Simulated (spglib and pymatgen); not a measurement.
Al$_{9}$Rh$_{2}$: monoclinic, a = 6.3219 Å, b = 6.4218 Å, c = 8.6578 Å, α = 90.00°, β = 95.23°, γ = 90.00°.

Task: Compute d for (-1 3 2) and (210) and their interplanar angle.

Result: d(-1 3 2) = 1.855 Å, d(210) = 2.826 Å, angle between normals 81.3°; both lie in the zone [-2 4 -7].

Task: Give the spacings of the planes (133) and (1 0 -1) and the angle between them.

Result: d(133) = 1.634 Å, d(1 0 -1) = 5.320 Å, angle between normals 95.9°; both lie in the zone [-3 4 -3].

Task: Give the spacings of the planes (-1 2 0) and (321) and the angle between them.

Result: d(-1 2 0) = 2.860 Å, d(321) = 1.696 Å, angle between normals 84.5°; both lie in the zone [2 1 -8].

The structure is the DFT-relaxed one (GGA, GGA+U or r2SCAN) of Materials Project entry mp-1645. By spglib and pymatgen, symprec 0.01 Å.
